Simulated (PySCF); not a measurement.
Gas-phase reaction: 4 GaH(CH₃)₂ + 2 C₃H₅ (allyl) ⇌ 4 Ga(CH₃)₃ + C₂H₂ (acetylene)

Computed with PySCF and rigid-rotor harmonic-oscillator thermochemistry at 1 bar. † marks an energy on the PBE0/def2-TZVP geometry and frequencies. MP2 and CCSD(T) freeze the core. Open shells (unrestricted): C₃H₅ (allyl) (multiplicity 2); the rest are closed-shell singlets. Ga: all electrons, no relativistic terms. GaH(CH₃)₂: computed as isolated molecules; such fragments, hydroxides, amides, oligomers or adducts are transient or little studied in the gas. MP2 isn't extrapolated to the basis-set limit. CCSD(T) isn't extrapolated to the basis-set limit. Warning, spin contamination: C₃H₅ (allyl) (CCSD(T)/def2-SVP†, HF/def2-TZVP†, MP2/def2-SVP†).

```json
[
 {"level": "CCSD(T)/def2-SVP†", "ΔH°(298 K), kJ": "-271"},
 {"level": "HF/def2-TZVP†", "ΔH°(298 K), kJ": "-115"},
 {"level": "M06-2X/def2-TZVP†", "ΔH°(298 K), kJ": "-338"},
 {"level": "MP2/def2-SVP†", "ΔH°(298 K), kJ": "-357"},
 {"level": "PBE0/def2-QZVP†", "ΔH°(298 K), kJ": "?"},
 {"level": "PBE0/def2-SVP†", "ΔH°(298 K), kJ": "?"},
 {"level": "r2SCAN/def2-TZVP†", "ΔH°(298 K), kJ": "?"},
 {"level": "LDA/def2-TZVP†", "ΔH°(298 K), kJ": "-318"},
 {"level": "ωB97M-V/def2-TZVP†", "ΔH°(298 K), kJ": "?"},
 {"level": "ωB97X-V/def2-TZVP†", "ΔH°(298 K), kJ": "-295"}
]
```

### Question
Fill in the missing entries.

### Answer

- PBE0/def2-QZVP†, ΔH°(298 K), kJ: -269
- PBE0/def2-SVP†, ΔH°(298 K), kJ: -248
- r2SCAN/def2-TZVP†, ΔH°(298 K), kJ: -251
- ωB97M-V/def2-TZVP†, ΔH°(298 K), kJ: -305
